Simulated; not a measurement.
## Se on Rh(111): change of the work function

How does Se on the fcc site change the work function of Rh(111) as the layer fills?

Method: plane-wave DFT, PBE, built-in PAW.

## 1. Set-up

The cell holds 4 atoms: 4 Rh. Cell: a = 2.687 Å, b = 2.687 Å, c = 24.582 Å, α = 90.0°, β = 90.0°, γ = 60.0°. Vacuum lies along c.

## 2. The clean slab

The bare slab comes first, as the zero from which every change is counted. The two lowest layers are held at bulk places and the upper ones relax. The dipole correction removes the false field that a one-sided slab makes across the periodic vacuum, so each face gets a flat vacuum level of its own.

Contents of input.yaml:

```yaml
crystal:
  lattice:
    - [2.6870057685, 0.0, 0.0]
    - [1.3435028843, 2.3270152556, 0.0]
    - [0.0, 0.0, 24.5817930688]
  atoms:
    - { symbol: Rh, position: [0.0, 0.0, 0.3661246344] }
    - { symbol: Rh, position: [0.3333333333, 0.3333333333, 0.4553748781] }
    - { symbol: Rh, position: [0.6666666667, 0.6666666667, 0.5446251219] }
    - { symbol: Rh, position: [0.0, 0.0, 0.6338753656] }
kpoints:
  mp_grid: { grid: [12, 12, 1] }
hamiltonian:
  xc: pbe
scf:
  occupations: { method: fermi_dirac, width: 0.1 }
  convergence: { dr2_threshold: 1.0e-08 }
efield:
  axis: 3
  dipole_correction: true
  ramp_position: 0.97
  ramp_width: 0.06
relax:
  f_tol: 0.02
  max_steps: 60
  constraints: [{ sites: [0, 1] }]
output:
  write_potential: true
  write_density: true
  volumetric_format: npy
```

Started as:

```sh
$ dft run input.yaml --threads 4 --pin off --max-ram 6144MiB --backend cpu --events-out ev --progress --plain --runs-dir out
```

Numbers of over 12 decimals in the logs are rounded to 6 here.

Output:

```text
Engine: dft, aarch64-unknown-linux-gnu
Pseudopotentials: kind: paw
Pseudopotential: Rh, paw, valence charge 17, recommended cutoff 420 eV (normal), Rh.paw
Functional definition: PBE
  parameter kappa = 0.804
  parameter beta = 0.066725
  exchange = pbe_x(kappa = kappa, mu = beta*pi^2/3)
  correlation = pbe_c(beta = beta)
Crystal: 4 atoms, lattice volume = 153.703 Å³
Basis set: ecut = 420 eV, 3065 PW (Γ), exchange–correlation on 36×36×360 points (8 copies of the dense FFT grid, shifted against one another)
Bands: 41, of which v1, the nominal top of the filled ones, is band 34 counted from 1 (33 counted from 0)
Symmetry: 6 space group operations
k-points: 19 of 144 (time reversal used)
Non-local potential: Rh, projectors of the file, l = 0: 3, l = 1: 2, l = 2: 2, l = 3: 1
PAW form: soft (Blöchl's): semilocal exchange-correlation on the pseudo side does not see the compensation charge
PAW one-centre angular grid: Rh, 590 points (default); XC on 64 Gauss nodes
Initial density: superposition of atomic densities (neutral atoms: chi_scale 0, normalization atom), corrected by the library's trained network
Initial wavefunctions: pseudopotential atomic-orbital guess
Functional: x = pbe(κ = 0.804, μ = 0.219515), c = pbe(β = 0.066725)
SCF iter   1: F=—  HF=-25610.048058 eV  |F-HF|=—  |Δ(HF+E_count)|=         —  Δρ=3.00e-3  dr2=7.23e-3  ethr=1.77e-3  p=-0.000 e·Å  D=-1.92e-14 V/Å  ΔV_dip=0.00 eV  dr2_dipole=1.99e-7  V_vac-E_F(+/−)=4.98/4.98 eV  ⟨swp⟩=8.3  Hψ=3723  notcnv=0  defer=3
efield: sawtooth ramp at fractional position 0.9700 (set: `efield.ramp_position`, or a place that a band, a saddle search or an elastic batch's reference lends), width 0.0600; the density the first Hamiltonian is built on has a dipole p = -0.000 e·Å; the dipole correction subtracts the counter field D = -1.92e-14 V/Å, which shifts the + side's vacuum level by +0.00 eV against the − side's; the planar-averaged density in the ramp window peaks in size at 3.7e-6 e/Å³
preconditioner: auto → LDOS  [metal: Δε(μ)=0.005 eV  Ē_g=5.586 eV  σ=0.100 eV  W_gap=0.01  n_scr=18 (ndim 8)  ℏωp=18.0 eV  f_vac=0.588  D(μ)=6.30/eV (n_scr^D=38)  β→1.0]
SCF iter   2: F=—  HF=-25610.050255 eV  |F-HF|=—  |Δ(HF+E_count)|=   2.20e-3  Δρ=1.42e-3  dr2=2.83e-3  ethr=1.06e-5  p=0.000 e·Å  D=2.16e-5 V/Å  ΔV_dip=-0.00 eV  dr2_dipole=2.84e-7  V_vac-E_F(+/−)=5.18/5.18 eV  ⟨swp⟩=3.2  Hψ=1977  notcnv=0  defer=5
SCF iter   3: F=—  HF=-25610.049790 eV  |F-HF|=—  |Δ(HF+E_count)|=   4.66e-4  Δρ=6.39e-4  dr2=1.01e-3  ethr=4.16e-6  p=0.000 e·Å  D=7.89e-6 V/Å  ΔV_dip=-0.00 eV  dr2_dipole=2.56e-8  V_vac-E_F(+/−)=5.16/5.16 eV  ⟨swp⟩=3.1  Hψ=1662  notcnv=0  defer=5
SCF iter   4: F=—  HF=-25610.049607 eV  |F-HF|=—  |Δ(HF+E_count)|=   1.82e-4  Δρ=2.42e-4  dr2=8.22e-5  ethr=1.49e-6  p=0.000 e·Å  D=4.71e-6 V/Å  ΔV_dip=-0.00 eV  dr2_dipole=6.13e-10  V_vac-E_F(+/−)=5.17/5.17 eV  ⟨swp⟩=2.0  Hψ=1119  notcnv=0  defer=5
SCF iter   5: F=—  HF=-25610.049591 eV  |F-HF|=—  |Δ(HF+E_count)|=   1.68e-5  Δρ=6.97e-5  dr2=8.06e-6  ethr=1.21e-7  p=0.000 e·Å  D=3.22e-6 V/Å  ΔV_dip=-0.00 eV  dr2_dipole=2.45e-10  V_vac-E_F(+/−)=5.17/5.17 eV  ⟨swp⟩=2.5  Hψ=1423  notcnv=0  defer=5
SCF iter   6: F=—  HF=-25610.049590 eV  |F-HF|=—  |Δ(HF+E_count)|=   6.64e-7  Δρ=1.34e-5  dr2=5.18e-7  ethr=1.18e-8  p=0.000 e·Å  D=1.21e-6 V/Å  ΔV_dip=-0.00 eV  dr2_dipole=9.29e-12  V_vac-E_F(+/−)=5.17/5.17 eV  ⟨swp⟩=2.1  Hψ=1270  notcnv=0  defer=5
SCF iter   7: F=—  HF=-25610.049590 eV  |F-HF|=—  |Δ(HF+E_count)|=   2.79e-7  Δρ=5.14e-6  dr2=1.23e-7  ethr=7.62e-10  p=0.000 e·Å  D=5.79e-7 V/Å  ΔV_dip=-0.00 eV  dr2_dipole=1.73e-12  V_vac-E_F(+/−)=5.17/5.17 eV  ⟨swp⟩=3.3  Hψ=1732  notcnv=0  defer=5
SCF iter   8: F=—  HF=-25610.049590 eV  |F-HF|=—  |Δ(HF+E_count)|=   5.12e-8  Δρ=1.84e-6  dr2=1.43e-8  ethr=1.82e-10  p=0.000 e·Å  D=2.16e-7 V/Å  ΔV_dip=-0.00 eV  dr2_dipole=2.19e-13  V_vac-E_F(+/−)=5.17/5.17 eV  ⟨swp⟩=2.2  Hψ=975  notcnv=0  defer=5
SCF iter   9: F=-25610.049590 eV  HF=-25610.049590 eV  |F-HF|=2.91e-9  |Δ(HF+E_count)|=   5.47e-9  Δρ=5.56e-7  dr2=7.73e-10  ethr=1.47e-11  p=0.000 e·Å  D=8.59e-8 V/Å  ΔV_dip=-0.00 eV  dr2_dipole=7.15e-13  V_vac-E_F(+/−)=5.17/5.17 eV  ⟨swp⟩=9.8  Hψ=5462  notcnv=0
SCF 1 converged in 9 iterations: F = -25610.049590 eV  dr2 = 7.73e-10
  greatest PAW one-centre occupation: 1.000 electrons in one spin orbital (limit 2), on the Rh atom at site 2 (counted from 0), in its partial waves of l = 0
relax step   1: F+E_penalty+E_count = -25610.04959025 eV  Δ(F+E_penalty+E_count) = +0.000e0 eV  max|allowed force component| = 3.499e-2 eV/Å  Δτ_max = 0.0000 Å  (9 SCF iters, accepted)
Initial density: handed on by an earlier stage of this run
Initial wavefunctions: those handed on with the density
iter 1 solved again at ethr=2.02e-5 eV; its pass at ethr=3.10e-3 eV (dr2=1.37e-2 eV) is discarded
SCF iter   1: F=—  HF=-25610.049956 eV  |F-HF|=—  |Δ(HF+E_count)|=         —  Δρ=1.41e-3  dr2=1.32e-2  ethr=2.02e-5  p=-0.000 e·Å  D=-1.72e-8 V/Å  ΔV_dip=0.00 eV  dr2_dipole=4.55e-3  V_vac-E_F(+/−)=5.17/5.17 eV  ⟨swp⟩=1.3  Hψ=2099  notcnv=0  defer=5
efield: sawtooth ramp at fractional position 0.9700 (set: `efield.ramp_position`, or a place that a band, a saddle search or an elastic batch's reference lends), width 0.0600; the density the first Hamiltonian is built on has a dipole p = -0.000 e·Å; the dipole correction subtracts the counter field D = -1.72e-8 V/Å, which shifts the + side's vacuum level by +0.00 eV against the − side's; the planar-averaged density in the ramp window peaks in size at 1.1e-6 e/Å³
preconditioner: auto → LDOS  [metal: Δε(μ)=0.011 eV  Ē_g=5.583 eV  σ=0.100 eV  W_gap=0.03  n_scr=18 (ndim 8)  ℏωp=18.0 eV  f_vac=0.589  D(μ)=6.28/eV (n_scr^D=38)  β→1.0]
SCF iter   2: F=—  HF=-25610.049812 eV  |F-HF|=—  |Δ(HF+E_count)|=   1.45e-4  Δρ=5.73e-4  dr2=4.48e-4  ethr=1.95e-5  p=-0.000 e·Å  D=-7.30e-5 V/Å  ΔV_dip=0.00 eV  dr2_dipole=6.02e-5  V_vac-E_F(+/−)=5.17/5.17 eV  ⟨swp⟩=1.3  Hψ=785  notcnv=0  defer=5
SCF iter   3: F=—  HF=-25610.049720 eV  |F-HF|=—  |Δ(HF+E_count)|=   9.20e-5  Δρ=3.44e-4  dr2=2.78e-4  ethr=6.58e-7  p=0.000 e·Å  D=3.36e-4 V/Å  ΔV_dip=-0.01 eV  dr2_dipole=5.68e-5  V_vac-E_F(+/−)=5.16/5.17 eV  ⟨swp⟩=3.8  Hψ=1937  notcnv=0  defer=5
SCF iter   4: F=—  HF=-25610.049680 eV  |F-HF|=—  |Δ(HF+E_count)|=   4.00e-5  Δρ=4.06e-5  dr2=4.97e-6  ethr=4.09e-7  p=0.000 e·Å  D=1.14e-4 V/Å  ΔV_dip=-0.00 eV  dr2_dipole=1.06e-8  V_vac-E_F(+/−)=5.17/5.17 eV  ⟨swp⟩=2.0  Hψ=1120  notcnv=0  defer=5
SCF iter   5: F=—  HF=-25610.049673 eV  |F-HF|=—  |Δ(HF+E_count)|=   6.23e-6  Δρ=1.60e-5  dr2=7.23e-7  ethr=7.30e-9  p=0.000 e·Å  D=1.16e-4 V/Å  ΔV_dip=-0.00 eV  dr2_dipole=1.40e-8  V_vac-E_F(+/−)=5.17/5.17 eV  ⟨swp⟩=3.6  Hψ=1778  notcnv=0  defer=5
SCF iter   6: F=—  HF=-25610.049674 eV  |F-HF|=—  |Δ(HF+E_count)|=   4.90e-7  Δρ=5.88e-6  dr2=1.11e-7  ethr=1.06e-9  p=0.000 e·Å  D=1.19e-4 V/Å  ΔV_dip=-0.00 eV  dr2_dipole=8.70e-9  V_vac-E_F(+/−)=5.17/5.17 eV  ⟨swp⟩=2.1  Hψ=1053  notcnv=0  defer=5
SCF iter   7: F=-25610.049674 eV  HF=-25610.049674 eV  |F-HF|=3.74e-8  |Δ(HF+E_count)|=   1.26e-7  Δρ=1.67e-6  dr2=5.94e-9  ethr=1.47e-11  p=0.000 e·Å  D=1.18e-4 V/Å  ΔV_dip=-0.00 eV  dr2_dipole=2.05e-11  V_vac-E_F(+/−)=5.17/5.17 eV  ⟨swp⟩=8.8  Hψ=6148  notcnv=0
SCF 2 converged in 7 iterations: F = -25610.049674 eV  dr2 = 5.94e-9
relax step   2: F+E_penalty+E_count = -25610.04967410 eV  Δ(F+E_penalty+E_count) = -8.384e-5 eV  max|allowed force component| = 2.244e-2 eV/Å  Δτ_max = 0.0127 Å  (7 SCF iters, accepted)
SCF iter   1: F=—  HF=-25610.049763 eV  |F-HF|=—  |Δ(HF+E_count)|=         —  Δρ=5.17e-4  dr2=1.81e-3  ethr=2.64e-5  p=0.000 e·Å  D=1.18e-4 V/Å  ΔV_dip=-0.00 eV  dr2_dipole=6.21e-4  V_vac-E_F(+/−)=5.17/5.17 eV  ⟨swp⟩=2.1  Hψ=1238  notcnv=0  defer=5
efield: sawtooth ramp at fractional position 0.9700 (set: `efield.ramp_position`, or a place that a band, a saddle search or an elastic batch's reference lends), width 0.0600; the density the first Hamiltonian is built on has a dipole p = 0.000 e·Å; the dipole correction subtracts the counter field D = 1.18e-4 V/Å, which shifts the + side's vacuum level by -0.00 eV against the − side's; the planar-averaged density in the ramp window peaks in size at 9.0e-7 e/Å³
preconditioner: auto → LDOS  [metal: Δε(μ)=0.011 eV  Ē_g=5.578 eV  σ=0.100 eV  W_gap=0.03  n_scr=18 (ndim 8)  ℏωp=18.0 eV  f_vac=0.589  D(μ)=6.28/eV (n_scr^D=38)  β→1.0]
SCF iter   2: F=—  HF=-25610.049743 eV  |F-HF|=—  |Δ(HF+E_count)|=   2.08e-5  Δρ=1.96e-4  dr2=5.12e-5  ethr=2.66e-6  p=0.000 e·Å  D=1.57e-4 V/Å  ΔV_dip=-0.00 eV  dr2_dipole=7.88e-6  V_vac-E_F(+/−)=5.17/5.17 eV  ⟨swp⟩=1.2  Hψ=936  notcnv=0  defer=5
SCF iter   3: F=—  HF=-25610.049729 eV  |F-HF|=—  |Δ(HF+E_count)|=   1.37e-5  Δρ=1.13e-4  dr2=3.33e-5  ethr=7.53e-8  p=0.000 e·Å  D=2.72e-6 V/Å  ΔV_dip=-0.00 eV  dr2_dipole=7.51e-6  V_vac-E_F(+/−)=5.17/5.17 eV  ⟨swp⟩=3.4  Hψ=1737  notcnv=0  defer=5
SCF iter   4: F=—  HF=-25610.049724 eV  |F-HF|=—  |Δ(HF+E_count)|=   4.52e-6  Δρ=1.39e-5  dr2=6.45e-7  ethr=4.89e-8  p=0.000 e·Å  D=7.60e-5 V/Å  ΔV_dip=-0.00 eV  dr2_dipole=1.24e-8  V_vac-E_F(+/−)=5.17/5.17 eV  ⟨swp⟩=2.0  Hψ=1111  notcnv=0  defer=5
SCF iter   5: F=—  HF=-25610.049722 eV  |F-HF|=—  |Δ(HF+E_count)|=   2.95e-6  Δρ=5.64e-6  dr2=9.33e-8  ethr=9.48e-10  p=0.000 e·Å  D=7.48e-5 V/Å  ΔV_dip=-0.00 eV  dr2_dipole=3.73e-9  V_vac-E_F(+/−)=5.17/5.17 eV  ⟨swp⟩=3.6  Hψ=1645  notcnv=0  defer=5
SCF iter   6: F=—  HF=-25610.049722 eV  |F-HF|=—  |Δ(HF+E_count)|=   1.30e-7  Δρ=1.95e-6  dr2=1.17e-8  ethr=1.37e-10  p=0.000 e·Å  D=7.30e-5 V/Å  ΔV_dip=-0.00 eV  dr2_dipole=7.61e-10  V_vac-E_F(+/−)=5.17/5.17 eV  ⟨swp⟩=2.2  Hψ=1093  notcnv=0  defer=5
SCF iter   7: F=-25610.049722 eV  HF=-25610.049722 eV  |F-HF|=9.63e-9  |Δ(HF+E_count)|=   1.96e-8  Δρ=6.17e-7  dr2=1.05e-9  ethr=1.47e-11  p=0.000 e·Å  D=7.30e-5 V/Å  ΔV_dip=-0.00 eV  dr2_dipole=6.42e-13  V_vac-E_F(+/−)=5.17/5.17 eV  ⟨swp⟩=9.8  Hψ=5444  notcnv=0
SCF 3 converged in 7 iterations: F = -25610.049722 eV  dr2 = 1.05e-9
relax step   3: F+E_penalty+E_count = -25610.04972167 eV  Δ(F+E_penalty+E_count) = -4.757e-5 eV  max|allowed force component| = 3.975e-4 eV/Å  Δτ_max = 0.0047 Å  (7 SCF iters, accepted)
NSCF: frozen V_eff on 19 k-points
the band table was solved once a step of the walk had ended and its energy, with any forces and stress, was formed, with the checks that follow a solve (3909 applications of the Hamiltonian). They found nothing against the state; the energy, forces and stress were not computed again (output.eigenvalues in the input reference)
WARN: The output density's exchange-correlation potential varies sharply where the density is thin. Do not read a vacuum level from v_tot or v_xc, or from such a field of the output density. On a cell that repeats whose density bears no net charge and no dipole along the vacuum's axis use v_es (v_loc + v_h of the components); under efield.dipole_correction with no amplitude use v_es + v_field, which holds any externa [...]
SCF converged after 7 iterations
Free energy (F): -25610.049722 eV
Harris-Foulkes:  -25610.049722 eV  (|F-HF|=9.63e-9)
Internal energy: -25609.837670 eV  (E = F + TS)
E sigma→0 (E₀):  -25609.943696 eV
Entropy (-TS):   -0.212052 eV (-53.013 meV/atom)
Fermi energy:    4.706112 eV
Dipole field:    D = 0.000072 V/Å  (p = 0.000061 e·Å, saw-weighted, corrected)
Work function:   Φ+ = 5.1674 eV   Φ− = 5.1692 eV
Levels:          The Fermi level and band energies are counted from a zero that moves with the ramp; work functions are not
--- Per-component energies (eV) ---
  E_band       = -1526.571688
  E_kinetic    = 2290.090185
  E_local      = -122491.003598  (includes V_loc(G=0)·N_el)
  E_nonlocal   = 1421.302643
  E_hartree    = 59724.727791
  E_xc         = -884.908045
  E_vxc        = -1110.509521  (∫ρ·V_xc dr)
  E_paw        = -14348.611587  (= ΣΔE_a)
  E_vpaw       = -1085.912723  (= ΣTr[D̂ρ^β])
  E_aug_tail   = 0.003404  (compensation charges beyond the density's cutoff)
  E_efield     = 0.000000  (sawtooth field / dipole correction)
  E_vefield    = 0.000014  (∫n·V_field dr)
  E_ewald      = 48678.561538
  E_smearing   = -0.212052  (= −TS)
  E_closure    = -0.000000  (closes the sum)
  Σ components = -25610.049722   (vs F -25610.049722, Δ=0.00e0)
--- Forces (eV/Å), atoms counted from 1 ---
  atom   1  Rh    -0.00000000     0.00000000     0.03097946
  atom   2  Rh    -0.00000000    -0.00000000    -0.03084720
  atom   3  Rh    -0.00000000     0.00000000    -0.00039750
  atom   4  Rh     0.00000000    -0.00000000     0.00027289
  max |Σ_I F_I| component: 7.64e-6 eV/Å
--- Band table (eV; the first three rows and the last of 19) ---
  k-point 0: bands = [... 30 lower, 2.7526, 3.6994, 3.6994, 3.9980, 3.9980, 4.7099, 4.7099, 4.8205, ... 3 higher]
  k-point 1: bands = [... 30 lower, 2.5536, 3.5756, 3.5774, 3.8488, 4.0260, 4.1381, 4.5315, 4.7073, ... 3 higher]
  k-point 2: bands = [... 30 lower, 2.9651, 3.0842, 3.3252, 3.5013, 3.8110, 4.0323, 4.6964, 5.0882, ... 3 higher]
  k-point 18: bands = [... 30 lower, 3.6443, 3.6486, 4.5244, 4.8653, 4.9521, 4.9529, 11.6585, 11.8523, ... 3 higher]
--- Relaxed structure (3 steps of the walk, 3 accepted, 0 SCFs on fresh bases) ---
  F+E_penalty+E_count = -25610.04972167 eV   max|allowed force component| = 3.975e-4 eV/Å
  atoms:
    - { symbol: Rh, position: [0.0, 0.0, 0.3661246344] }
    - { symbol: Rh, position: [0.333333, 0.333333, 0.455375] }
    - { symbol: Rh, position: [0.666667, 0.666667, 0.544472] }
    - { symbol: Rh, position: [0, 0, 0.633551] }
```

Run time: 10 s. Hardware: 4 threads of Arm Neoverse V1, shared host; peak memory 0.46 GiB; 39 s of CPU time.

Step by step:

```
step  energy less that of the first step (eV)  largest force component (eV/Å)
   1                                   0.0000                          0.0350
   2                                  -0.0001                          0.0224
   3                                  -0.0001                          0.0004
```

Forces are held to the 6 operations that the run works with; a distortion that breaks them can't arise in this run.

The relaxed structure:

```cif
data_structure
_symmetry_space_group_name_H-M 'P 1'
_symmetry_Int_Tables_number 1
_cell_length_a 2.6870
_cell_length_b 2.6870
_cell_length_c 24.5818
_cell_angle_alpha 90.000
_cell_angle_beta 90.000
_cell_angle_gamma 60.000
_cell_volume 153.70
loop_
_atom_site_label
_atom_site_type_symbol
_atom_site_fract_x
_atom_site_fract_y
_atom_site_fract_z
_atom_site_occupancy
Rh1 Rh 0.00000 0.00000 0.36612 1
Rh2 Rh 0.33333 0.33333 0.45537 1
Rh3 Rh 0.66667 0.66667 0.54447 1
Rh4 Rh 0.00000 0.00000 0.63355 1
```

This step gave:

| Item | Value |
| --- | --- |
| energy at zero smearing | -25609.9437 eV |
| work function, upper face | 5.167 eV |
| dipole along the normal | 6.10e-5 e·Å |

Running mean over 2.194 Å of the planar mean; the ramp of the sawtooth is left out. The electron's electrostatic potential energy less the Fermi level by z:

```
z (Å)  electron's electrostatic potential energy less the Fermi level (eV)
  3.5                                                                 5.17
  4.0                                                                 5.17
  4.5                                                                 5.17
  5.0                                                                 5.16
  5.5                                                                 5.15
  6.0                                                                 5.10
  6.5                                                                 4.90
  7.0                                                                 4.16
  7.5                                                                0.989
  8.0                                                                -5.57
  8.5                                                                -11.0
  9.0                                                                -12.7
  9.5                                                                -13.0
 10.0                                                                -13.1
 10.5                                                                -13.1
 11.0                                                                -13.2
 11.5                                                                -13.3
 12.0                                                                -13.3
 12.5                                                                -13.3
 13.0                                                                -13.3
 13.5                                                                -13.2
 14.0                                                                -13.2
 14.5                                                                -13.1
 15.0                                                                -13.0
 15.5                                                                -12.8
 16.0                                                                -11.5
 16.5                                                                -6.58
 17.0                                                                0.143
 17.5                                                                 3.93
 18.0                                                                 4.85
 18.5                                                                 5.08
 19.0                                                                 5.14
 19.5                                                                 5.16
 20.0                                                                 5.17
 20.5                                                                 5.17
 21.0                                                                 5.17
 21.5                                                                 5.17
```

The relaxation took 3 steps and lowered the energy by 1.3e-4 eV; the largest force on the free atoms ends at 4.0e-4 eV/Å.

The work function of the upper face is 5.17 eV.

[end of part 1 of 3]

[Logs are printed without paths, hosts, clocks, repeated set-up lines and the standing remarks that a program may print on its own settings, such as how far it seeks lower states.]

[Hosts, paths, dates, database ids (printed as entryN), source tags and the programs' standing remarks are cut or masked in the printed files.]

[Maps of the electrostatic potential energy from the program leave out the sawtooth potential of an applied field or a dipole correction, so their vacuum need not be flat; planar profiles and work functions include it.]
